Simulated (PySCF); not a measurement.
Gas-phase reaction: CuCl + HCl → CuH + 2 Cl

Method: PySCF energies (xtb for GFN2) plus ideal-gas RRHO corrections (1 bar). † marks an energy on the PBE0/def2-TZVP geometry and frequencies; other levels use their own. CCSD(T) freezes the core. Open shells (unrestricted): Cl (multiplicity 2, electronic degeneracy 6); the rest are closed-shell singlets. GFN2 has no spin-polarisation term. Spin-orbit splitting is ignored; it lowers the true energy and changes the entropy of Cl. Cu: all electrons, no relativistic terms. CCSD(T) isn't extrapolated to the basis-set limit; its ΔH°(298 K) is 491.5 kJ in def2-SVP and 520.1 kJ in def2-TZVPP. The harmonic model lacks anharmonicity and excited electronic states, which grow with temperature; levels with a mode under 35 cm⁻¹ are left out. Warning, large T1 diagnostic: CuCl, CuH (CCSD(T)/def2-SVP†).

```csv
level,"ΔE electronic, kJ","ΔH°(298 K), kJ","ΔS°(298 K), J/K","ΔG°(1200 K), kJ"
CCSD(T)/def2-SVP†,498,492,109,356
GFN2-xTB,355,351,107,218
HF/def2-TZVP†,432,426,109,291
PBE/def2-TZVP†,533,526,109,391
ωB97M-V/def2-TZVP†,545,538,109,403
```
ΔH° is lowest at GFN2-xTB and highest at ωB97M-V/def2-TZVP†. No reference value is set beside these.
